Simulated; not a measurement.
Job for the program: U-CCSD(T)/def2-TZVPP on SiGe, 2S+1 = 3, a spin state set in the input, which need not be the lowest, a point of a bond scan (R = 2.319 Å).

Input for the program:
```yaml
crystal:
  periodic: [false, false, false]
  atoms:
    - {symbol: Si, position_ang: [0.00000000, 0.00000000, 0.00000000]}
    - {symbol: Ge, position_ang: [0.00000000, 0.00000000, 2.31895200]}
basis:
  gaussian:
    orbitals: def2-TZVPP
magnetization: {spin_polarized: true, initial_magnetization: 2}
correlation: {method: ccsd_t, electrons: valence}
output: {orbitals: {seedname: ./end}}
```

Program output:

```
WARN dft: RAYON_NUM_THREADS=2 ignored (pool sized by the plan → 2); use --threads N
Functional definition: HF
integrals: 0.13 GiB planned
575 factors; integrals over basis functions are off by at most 1.0e-3 eV
mean field: 0.30 GiB planned
mean field evaluation 1: about -64332.8255 eV, gradient 5.3e0 eV
mean field evaluation 2: about -64332.9284 eV, gradient 5.3e0 eV
mean field evaluation 4: about -64333.3208 eV, gradient 1.6e0 eV
mean field evaluation 8: about -64333.3485 eV, gradient 1.6e-1 eV
mean field evaluation 16: about -64333.5877 eV, gradient 1.1e0 eV
mean field evaluation 32: about -64333.7979 eV, gradient 8.6e-1 eV
mean field evaluation 64: about -64333.1882 eV, gradient 1.5e0 eV
mean field evaluation 96: about -64333.3486 eV, gradient 8.7e-5 eV
mean field evaluation 128: about -64333.6049 eV, gradient 2.7e-1 eV
mean field evaluation 160: about -64333.4046 eV, gradient 3.4e0 eV
mean field evaluation 192: about -64333.9213 eV, gradient 5.2e-1 eV
mean field evaluation 224: about -64329.4265 eV, gradient 8.1e0 eV
mean field evaluation 256: about -64332.5949 eV, gradient 1.1e-1 eV
mean field evaluation 288: about -64331.8933 eV, gradient 1.0e0 eV
mean field evaluation 320: about -64331.0817 eV, gradient 2.3e-3 eV
mean field evaluation 352: about -64330.6515 eV, gradient 7.2e-2 eV
mean field evaluation 384: about -64330.5506 eV, gradient 8.8e-3 eV
mean field evaluation 416: about -64330.5590 eV, gradient 1.1e-3 eV
mean field evaluation 448: about -64333.9565 eV, gradient 1.6e-2 eV
mean field evaluation 480: about -64333.3486 eV, gradient 9.6e-4 eV
mean field evaluation 512: about -64332.5966 eV, gradient 2.2e-3 eV
mean field evaluation 544: about -64332.5657 eV, gradient 7.8e-3 eV
mean field evaluation 576: about -64331.9419 eV, gradient 6.6e-3 eV
mean field evaluation 608: about -64331.0815 eV, gradient 4.9e-2 eV
mean field evaluation 640: about -64330.8318 eV, gradient 9.6e-2 eV
mean field evaluation 672: about -64330.9729 eV, gradient 3.0e0 eV
mean field evaluation 704: about -64330.6515 eV, gradient 8.6e-3 eV
mean field evaluation 736: about -64330.5591 eV, gradient 1.1e-1 eV
mean field evaluation 768: about -64330.5506 eV, gradient 2.3e-3 eV
mean field evaluation 800: about -64330.5506 eV, gradient 5.0e-4 eV
mean field evaluation 832: about -64330.3268 eV, gradient 8.4e-2 eV
mean field evaluation 864: about -64330.1605 eV, gradient 5.4e-1 eV
mean field evaluation 896: about -64330.0554 eV, gradient 5.0e0 eV
mean field evaluation 928: about -64333.3483 eV, gradient 5.2e-2 eV
mean field evaluation 960: about -64332.5966 eV, gradient 7.9e-4 eV
mean field evaluation 992: about -64332.5657 eV, gradient 3.3e-3 eV
mean field evaluation 1024: about -64331.9419 eV, gradient 3.2e-3 eV
mean field evaluation 1056: about -64331.0817 eV, gradient 3.6e-3 eV
mean field evaluation 1088: about -64330.5586 eV, gradient 8.8e-2 eV
mean field evaluation 1120: about -64330.5505 eV, gradient 9.8e-3 eV
mean field evaluation 1152: about -64330.6515 eV, gradient 9.5e-3 eV
mean field evaluation 1184: about -64330.5771 eV, gradient 1.0e0 eV
mean field evaluation 1216: about -64330.8260 eV, gradient 3.7e-1 eV
mean field evaluation 1248: about -64330.7616 eV, gradient 1.6e0 eV
mean field evaluation 1280: about -64331.9419 eV, gradient 4.5e-4 eV
mean field -64333.95648751 eV, -2364.2292937942 hartree, gradient 2.3e-6 eV, S^2 2.016017; 25 other end points of the search recorded, 0 dependent functions left out
determinant -64333.95648751 eV, -2364.2292937942 hartree, with singles and doubles -64342.32789476 eV, -2364.5369373362 hartree
determinant -64333.63702577 eV, -2364.2175537916 hartree, with singles and doubles -64342.02597834 eV, -2364.5258421125 hartree
determinant -64333.60914193 eV, -2364.2165290796 hartree, with singles and doubles -64342.02868496 eV, -2364.5259415789 hartree
determinant -64333.34861756 eV, -2364.2069549855 hartree, with singles and doubles -64342.09788569 eV, -2364.5284846586 hartree
determinant -64332.59658528 eV, -2364.1793183089 hartree, with singles and doubles -64340.36214571 eV, -2364.4646973911 hartree
determinant -64332.56566702 eV, -2364.1781820838 hartree, with singles and doubles -64340.24925795 eV, -2364.4605488422 hartree
determinant -64331.94187463 eV, -2364.1552581361 hartree, with singles and doubles -64339.99401608 eV, -2364.4511688765 hartree
determinant -64331.08168984 eV, -2364.1236469285 hartree, with singles and doubles -64339.40604438 eV, -2364.4295613151 hartree
determinant -64330.83231430 eV, -2364.1144825463 hartree, with singles and doubles -64339.52751720 eV, -2364.4340253591 hartree
determinant -64330.65153670 eV, -2364.1078390920 hartree, with singles and doubles -64339.39970196 eV, -2364.4293282354 hartree
determinant -64330.55898157 eV, -2364.1044377538 hartree, with singles and doubles -64339.88799168 eV, -2364.4472725519 hartree
determinant -64330.55060715 eV, -2364.1041299995 hartree, with singles and doubles -64339.78086464 eV, -2364.4433357056 hartree
determinant -64333.95648751 eV, -2364.2292937942 hartree, with singles and doubles -64342.29755129 eV, -2364.5358222343 hartree
determinant -64333.63702577 eV, -2364.2175537916 hartree, with singles and doubles -64342.02630772 eV, -2364.5258542169 hartree
determinant -64333.60914193 eV, -2364.2165290796 hartree, with singles and doubles -64342.02287134 eV, -2364.5257279324 hartree
determinant -64333.34861756 eV, -2364.2069549855 hartree, with singles and doubles -64342.06101235 eV, -2364.5271295886 hartree
14 core orbitals not correlated
reference -64333.95648751 eV, -2364.2292937942 hartree; 10, 8 occupied and 66, 68 virtual orbitals, 575 factors
second order -7.80448822 eV of doubles, -0.00000000 eV of singles
coupled cluster: 0.34 GiB planned
cycle   1  -8.34106255 eV  change    1.2e-6 eV  update   4.4e-6
perturbative correction -0.41954350 eV, -0.0154179393 hartree
Total energy: -64342.71709356 eV, -2364.5512401284 hartree
```

The calculation finished and met its thresholds.

Cost: very roughly 100 core-seconds.
